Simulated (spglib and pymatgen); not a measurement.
## Tm(CuO2)2: one structure

This cell was written in a non-standard basis with a shifted origin.

```
CELL_PARAMETERS angstrom
     -0.39924    -5.52341     0.11425
      6.14561    -6.13825    -6.73889
     -1.06118     2.86945     5.30850
ATOMIC_POSITIONS crystal
  Cu 0.22334 0.12506 0.36938
  Cu 0.22334 0.62506 0.86938
  Cu 0.22334 0.62506 0.36938
  Cu 0.72334 0.62506 0.86938
  O  0.18806 0.25659 0.28010
  O  0.25862 0.99353 0.45866
  O  0.44950 0.60062 0.17940
  O  0.59060 0.95952 0.17940
  O  0.99718 0.64950 0.55936
  O  0.90628 0.84587 0.45866
  O  0.54040 0.40425 0.28010
  O  0.85608 0.29060 0.55936
  Tm 0.84847 0.24993 0.86938
  Tm 0.59821 0.00019 0.86938
```

Problem. Find the space group, the conventional cell and the occupied Wyckoff positions.

Solution. Monoclinic, point group 2/m, Pearson symbol mS28; the primitive cell holds 14 atoms. Sites, in one of the equivalent choices of origin:

Space group C2/c (No. 15); a = 7.745 Å, b = 9.496 Å, c = 5.539 Å, α = 90.00°, β = 133.70°, γ = 90.00°

```
atom  site  symmetry       x       y       z
----  ----  --------  ------  ------  ------
Tm      4e         2  0.0000  0.1249  0.2500
Cu      4c        -1  0.2500  0.2500  0.0000
Cu      4b        -1  0.0000  0.5000  0.0000
O       8f         1  0.1550  0.3205  0.2017
O       8f         1  0.2054  0.0738  0.0963
```

Structure: Materials Project mp-754220, relaxed with DFT. Analysis: spglib and pymatgen, 0.01 Å.
